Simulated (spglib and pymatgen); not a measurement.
```
KTbS2
1.0
    2.02878     1.17131     7.30901
   -2.02878     1.17131     7.30901
    0.00000    -2.34263     7.30901
K Tb S
1 1 2
Direct
  0.50000   0.50000   0.50000
  0.00000   0.00000   0.00000
  0.73445   0.73445   0.73445
  0.26555   0.26555   0.26555
```

### Question
Give the reciprocal lattice vectors (with 2π) and the volume of the Brillouin zone.

### Answer
rows in 1/Å:
```
 1.5485   0.8940   0.2865
-1.5485   0.8940   0.2865
 0.0000  -1.7881   0.2865
```

Zone volume 2.380 Å⁻³.

### Question
Reduce the Γ-centred 10×10×10 Monkhorst–Pack mesh by symmetry and time reversal: how many points are left?

### Answer
116 of 1000.

Structure: Materials Project mp-999129, relaxed with DFT. (spglib and pymatgen; tolerance 0.01 Å.)
